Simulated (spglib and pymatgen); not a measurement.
**KNaSiF₆: a form to analyse**

```cif
data_F24K4Na4Si4
_chemical_formula_sum 'K4 Na4 Si4 F24'
_space_group_name_H-M_alt 'Pnma'
_space_group_IT_number 62
_space_group_name_Hall '-P 2ac 2n'
_cell_length_a 9.52080
_cell_length_b 5.54640
_cell_length_c 9.89918
_cell_angle_alpha 90.000
_cell_angle_beta 90.000
_cell_angle_gamma 90.000
loop_
_atom_site_label
_atom_site_type_symbol
_atom_site_symmetry_multiplicity
_atom_site_Wyckoff_symbol
_atom_site_fract_x
_atom_site_fract_y
_atom_site_fract_z
_atom_site_occupancy
K1 K 4 c 0.01403 0.25000 0.32395 1
Na1 Na 4 c 0.12682 0.75000 0.05303 1
Si1 Si 4 c 0.22817 0.25000 0.92200 1
F1 F 8 d 0.17116 0.52941 0.49612 1
F2 F 8 d 0.12274 0.03060 0.85460 1
F3 F 4 c 0.16573 0.75000 0.28291 1
F4 F 4 c 0.12083 0.25000 0.06371 1
```

Task: List the strongest reflections for neutron radiation (λ = 1.5401 Å).

Result: Simulated powder pattern, neutron, λ = 1.5401 Å (kinematic, ideal powder, no thermal factors, coherent scattering alone; the 30 strongest lines at most, above 1 %, up to 2θ = 90°):

```json
[
 {"2θ (°)": "17.90", "d (Å)": "4.950", "I/Imax (%)": "34", "hkl": "(002)"},
 {"2θ (°)": "18.62", "d (Å)": "4.760", "I/Imax (%)": "24", "hkl": "(200)"},
 {"2θ (°)": "20.20", "d (Å)": "4.392", "I/Imax (%)": "46", "hkl": "(102)"},
 {"2θ (°)": "20.57", "d (Å)": "4.314", "I/Imax (%)": "71", "hkl": "(111)"},
 {"2θ (°)": "26.23", "d (Å)": "3.393", "I/Imax (%)": "40", "hkl": "(211)"},
 {"2θ (°)": "37.75", "d (Å)": "2.380", "I/Imax (%)": "35", "hkl": "(400)"},
 {"2θ (°)": "38.62", "d (Å)": "2.329", "I/Imax (%)": "82", "hkl": "(221)"},
 {"2θ (°)": "39.35", "d (Å)": "2.287", "I/Imax (%)": "36", "hkl": "(303)"},
 {"2θ (°)": "43.63", "d (Å)": "2.072", "I/Imax (%)": "100", "hkl": "(123)"},
 {"2θ (°)": "44.28", "d (Å)": "2.043", "I/Imax (%)": "47", "hkl": "(321)"},
 {"2θ (°)": "46.48", "d (Å)": "1.952", "I/Imax (%)": "26", "hkl": "(304)"},
 {"2θ (°)": "47.19", "d (Å)": "1.924", "I/Imax (%)": "45", "hkl": "(322)"},
 {"2θ (°)": "48.64", "d (Å)": "1.870", "I/Imax (%)": "35", "hkl": "(501)"},
 {"2θ (°)": "49.83", "d (Å)": "1.828", "I/Imax (%)": "50", "hkl": "(205)"},
 {"2θ (°)": "51.75", "d (Å)": "1.765", "I/Imax (%)": "72", "hkl": "(323)"},
 {"2θ (°)": "54.57", "d (Å)": "1.680", "I/Imax (%)": "26", "hkl": "(305)"},
 {"2θ (°)": "56.48", "d (Å)": "1.628", "I/Imax (%)": "25", "hkl": "(232)"},
 {"2θ (°)": "61.95", "d (Å)": "1.496", "I/Imax (%)": "24", "hkl": "(522)"},
 {"2θ (°)": "65.79", "d (Å)": "1.418", "I/Imax (%)": "43", "hkl": "(026)"},
 {"2θ (°)": "67.47", "d (Å)": "1.387", "I/Imax (%)": "48", "hkl": "(040)"},
 {"2θ (°)": "70.95", "d (Å)": "1.327", "I/Imax (%)": "45", "hkl": "(622)"},
 {"2θ (°)": "74.58", "d (Å)": "1.271", "I/Imax (%)": "27", "hkl": "(623)"},
 {"2θ (°)": "76.91", "d (Å)": "1.238", "I/Imax (%)": "28", "hkl": "(605)"},
 {"2θ (°)": "78.42", "d (Å)": "1.218", "I/Imax (%)": "33", "hkl": "(426)"},
 {"2θ (°)": "84.50", "d (Å)": "1.145", "I/Imax (%)": "26", "hkl": "(723)"},
 {"2θ (°)": "85.91", "d (Å)": "1.130", "I/Imax (%)": "45", "hkl": "(028)"},
 {"2θ (°)": "86.67", "d (Å)": "1.122", "I/Imax (%)": "25", "hkl": "(128)"},
 {"2θ (°)": "87.31", "d (Å)": "1.116", "I/Imax (%)": "37", "hkl": "(137)"},
 {"2θ (°)": "88.38", "d (Å)": "1.105", "I/Imax (%)": "33", "hkl": "(245)"},
 {"2θ (°)": "89.37", "d (Å)": "1.095", "I/Imax (%)": "31", "hkl": "(151)+(724)"}
]
```

Structure: Materials Project mp-556934, relaxed with DFT. Analysis: spglib and pymatgen, 0.01 Å.
